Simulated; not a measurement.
Relaxations of different proposals for one formula. [Al(Me)(OSiH3)2]+. Multiplicity 2 throughout.

Start A:

```xyz
15

Al    -0.6130     0.0314    -0.0009
C      1.3721     0.0314    -0.0009
H      1.7908    -0.9267     0.3023
H      1.7469     0.7978     0.6781
H      1.7617     0.2733    -0.9905
O     -0.6130     0.0314    -1.6800
Si    -0.5844    -0.0389    -3.3049
H     -1.9472    -0.3554    -3.7387
H      0.3757    -1.0744    -3.7044
H     -0.1625     1.2876    -3.7634
O     -0.6130     0.0314     1.6805
Si    -0.6266    -0.0166     3.3045
H     -2.0277     0.0311     3.7283
H      0.1115     1.1571     3.7757
H      0.0291    -1.2607     3.7143
```
Charge +1, spin multiplicity 2.

Calculation: B3LYP (VWN5)/def2-TZVP, unrestricted.

```
                                                  start  first stationary point                                                                                        final structure  point group  ΔE (kcal/mol)
-  ----------------------------------------------------  ----------------------  -----------------------------------------------------------------------------------------------------  -----------  -------------
A                                   T-shaped, trans O/O                 minimum                                                  same bonds, planar with angles of 107°, 107° and 145°           C1            0.0
B                                       trigonal planar       very flat minimum                                                  same bonds, planar with angles of 107°, 107° and 145°           C1            0.0
C   reference geometry (rough parent molecule geometry)       very flat minimum                                                  same bonds, planar with angles of 107°, 107° and 145°           C1            0.0
D                     pyramidal, angles summing to 284°                 minimum                                                  same bonds, planar with angles of 107°, 107° and 145°           C1            0.0
E  ligands placed rigidly round Al1: trigonal pyramidal       very flat minimum  same bonds, planar with angles of 107°, 107° and 145°; against C: another conformation or arrangement           Cs            0.0
F     ligands placed rigidly round Al1: trigonal planar                 minimum                                                  same bonds, planar with angles of 107°, 107° and 146°           C1            0.0
```

ΔE is the electronic energy of the final structure above the lowest one found. Bonds are judged by distance (1.2 times the sum of covalent radii, 1.32 for bridging hydrogen, 1.5 where pieces are held stiffly; atoms across a flat four-ring of two O, N, S or halogen bridges, and doubly bridged s-block atoms, are not joined). These are local relaxations, not a global search.
